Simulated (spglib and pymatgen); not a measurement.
Space group R-3m, hexagonal axes (No. 166); a = 3.9076 Å, b = 3.9076 Å, c = 30.4913 Å, α = 90.00°, β = 90.00°, γ = 120.00°

```csv
atom,site,symmetry,x,y,z
Y,6c,3m,0.0000,0.0000,0.3798
Zn,6c,3m,0.0000,0.0000,0.1962
P,6c,3m,0.0000,0.0000,0.1119
O,6c,3m,0.0000,0.0000,0.3053
```

**Question.** How many optical modes are there at Γ, of which symmetry, and which show in IR and Raman spectra?

**Answer.** Point group -3m, 8 atoms in the primitive cell, 24 modes. Γ = 4A1g + 4Eg + 4A2u + 4Eu. Acoustic: A2u + Eu. IR active: 3A2u + 3Eu. Raman active: 4A1g + 4Eg. Silent: none. (Labels as in phonopy's character tables, standard setting.)

**Question.** Which tensor components does the point group allow?

**Answer.** 
| Property | Result |
|---|---|
| Point group | -3m |
| Centre of inversion | yes |
| Chiral (Sohncke) group | no |
| Spontaneous polarisation | forbidden |
| Dielectric tensor | 2 independent; non-zero ε11, ε22, ε33 |
| Piezoelectric tensor | all zero |
| Elastic tensor | 6 independent; non-zero C11, C12, C13, C14, C22, C23, C24, C33, C44, C55, C56, C66 |

(Cartesian frame: a along x, b in the xy plane; Voigt indices.)

The structure is the DFT-relaxed one (GGA, GGA+U or r2SCAN) of Materials Project entry mp-12509. (spglib and pymatgen; tolerance 0.01 Å.)
